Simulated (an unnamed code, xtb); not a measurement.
One start, two levels: [Al(Me)3(NH3)]+ (intended: bonds 3 Al–C, 1 Al–N, 9 C–H, 3 H–N), flat 2D drawing taken as the geometry.

```xyz
17

Al     0.0037     0.0021    -0.0036
C     -1.4399     1.3097    -0.5990
H     -2.2171     2.0138    -0.9195
H     -0.8458     1.8280    -1.3576
H     -2.2230     0.9627     0.0817
C      1.4473    -1.3056     0.5917
H      2.2235    -2.0087     0.9118
H      2.2325    -0.9576    -0.0908
H      0.8529    -1.8241     1.3507
C     -1.2879    -0.8093     1.3461
H     -1.9818    -1.2452     2.0712
H     -0.6028    -1.5596     1.7518
H     -2.1440    -0.1638     1.1165
N      1.2953     0.8135    -1.3534
H      1.9396     1.2182    -2.0267
H      2.0886     0.2154    -1.1407
H      0.6590     1.5104    -1.7303
```
Charge +1, spin multiplicity 2.

With GFN2-xTB in xtb 6.7.1 the first stationary point (minimum) lies 1138.0 kJ/mol below the start; the intended bonds are there; point group C3v.

### Question
What does B3LYP (VWN5)/def2-TZVP, unrestricted (unnamed code) give from the same start?

### Answer
A different structure: the first stationary point (very flat minimum (lowest mode 16 cm⁻¹; its symmetry is not resolved)) lies 1409.6 kJ/mol below the start; it ends as a complex of C2H9AlN + CH3 (closest contact C2···H17 2.2 Å, total charge +1); point group C1.
Bonds (Å): Al1–C6 1.927, Al1–C10 1.927, Al1–N14 2.009, C2–H3 1.082, C2–H4 1.082, C2–H5 1.082, C6–H7 1.095, C6–H8 1.094, C6–H9 1.092, C10–H11 1.095, C10–H12 1.092, C10–H13 1.094, N14–H15 1.021, N14–H16 1.021 (the first ones only); angles (°): C6–Al1–C10 140.9, C6–Al1–N14 109.5, C10–Al1–N14 109.6, H3–C2–H4 118.9, H3–C2–H5 118.9, H4–C2–H5 119.1, Al1–C6–H7 111.4, Al1–C6–H8 112.0, Al1–C6–H9 111.3, H7–C6–H8 106.9, H7–C6–H9 107.4, H8–C6–H9 107.7, Al1–C10–H11 111.5, Al1–C10–H12 111.3 (the first ones only); closest contact between the pieces: C2···H17 2.22. The run left the plane of its flat start without a push: numerical noise or an electronic solution of lower symmetry broke it.
GFN2-xTB: This xTB method has no spin polarisation; the multiplicity only sets the occupations.
B3LYP (VWN5): Another start of this set ends 28.53 kJ/mol lower at this level (the intended structure, bonds 3 Al–C, 1 Al–N, 9 C–H, 3 H–N; Cs).
B3LYP (VWN5): <S²> = 0.75.
B3LYP (VWN5): Which piece holds the charge and spin is not read from the run.
B3LYP (VWN5): Distances between the pieces and their soft modes are only loosely converged. Bonds are judged by distance (1.2 times the sum of covalent radii, 1.32 for bridging hydrogen, 1.5 where pieces are held stiffly; atoms across a flat four-ring of two O, N, S or halogen bridges, and doubly bridged s-block atoms, are not joined).
